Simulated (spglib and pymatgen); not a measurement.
Space group C2/m (No. 12); a = 10.3465 Å, b = 7.3600 Å, c = 6.9392 Å, α = γ = 90.00°, β = 107.15°

| atom | site | symmetry | x | y | z |
|---|---|---|---|---|---|
| Tb | 4i | m | 0.2217 | 0.0000 | 0.1123 |
| Mo | 4i | m | 0.1375 | 0.5000 | 0.2689 |
| Cl | 4i | m | 0.0104 | 0.0000 | 0.7665 |
| O | 4i | m | 0.2935 | 0.0000 | 0.4653 |
| O | 8j | 1 | 0.1988 | 0.3102 | 0.1524 |
| O | 4i | m | 0.4578 | 0.0000 | 0.2033 |

Q: Decompose the zone-centre vibrations into irreducible representations and say which are IR or Raman active.

A: Point group 2/m, 14 atoms in the primitive cell, 42 modes. Γ = 13Ag + 8Bg + 8Au + 13Bu. Acoustic: Au + 2Bu. IR active: 7Au + 11Bu. Raman active: 13Ag + 8Bg. Silent: none. (Labels as in phonopy's character tables, standard setting.)

Q: State what symmetry allows for the dielectric, piezoelectric and elastic tensors.

A: 
```
Item                                                                                                        Result
------------------------  ----------------------------------------------------------------------------------------
Point group                                                                                                    2/m
Centre of inversion                                                                                            yes
Chiral (Sohncke) group                                                                                          no
Spontaneous polarisation                                                                                 forbidden
Dielectric tensor                                                       4 independent; non-zero ε11, ε22, ε33, ε13
Piezoelectric tensor                                                                                      all zero
Elastic tensor            13 independent; non-zero C11, C12, C13, C15, C22, C23, C25, C33, C35, C44, C46, C55, C66
```

(Cartesian frame: b along y, a along x; Voigt indices.)

The structure is the DFT-relaxed one (GGA, GGA+U or r2SCAN) of Materials Project entry mp-558223. Analysis: spglib and pymatgen, 0.01 Å.
